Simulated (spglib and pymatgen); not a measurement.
Simulated powder pattern, Cu Kα, λ = 1.54184 Å (kinematic, ideal powder, no thermal factors, no anomalous dispersion; the 14 strongest lines at most, above 1 %, up to 2θ = 90°):

```csv
2θ (°),I/Imax (%)
25.25,29
26.60,53
36.00,16
37.00,100
40.43,71
43.36,15
45.32,10
49.58,17
52.58,31
59.19,15
64.31,14
67.72,14
71.27,17
76.36,8.8
```

**Question.** To which candidate does the pattern belong?
A. Nd(Co2B)6, R-3m, hexagonal axes (No. 166), a = b = 9.3872 Å, c = 7.3835 Å, α = β = 90.00°, γ = 120.00°
B. Nd(BOs)4, P4₂/n, origin choice 1 (No. 86), a = b = 7.5984 Å, c = 3.9956 Å, α = β = γ = 90.00°
C. Nd(Fe2B)6, R-3m, hexagonal axes (No. 166), a = b = 9.5875 Å, c = 7.4679 Å, α = β = 90.00°, γ = 120.00°
D. Nd(FeB)4, P4₂/n, origin choice 1 (No. 86), a = b = 7.0554 Å, c = 3.8089 Å, α = β = γ = 90.00°

**Answer.** D, Nd(FeB)4, P4₂/n, origin choice 1 (No. 86), a = b = 7.0554 Å, c = 3.8089 Å, α = β = γ = 90.00°

Other candidates: Nd(Co2B)6, DFT-relaxed, Materials Project mp-1105815; Nd(Fe2B)6, DFT-relaxed, Materials Project mp-641957; Nd(BOs)4, DFT-relaxed, Materials Project mp-15323.

Coordinates from mp-1106404 of the Materials Project (computed, not measured). By spglib and pymatgen, symprec 0.01 Å.
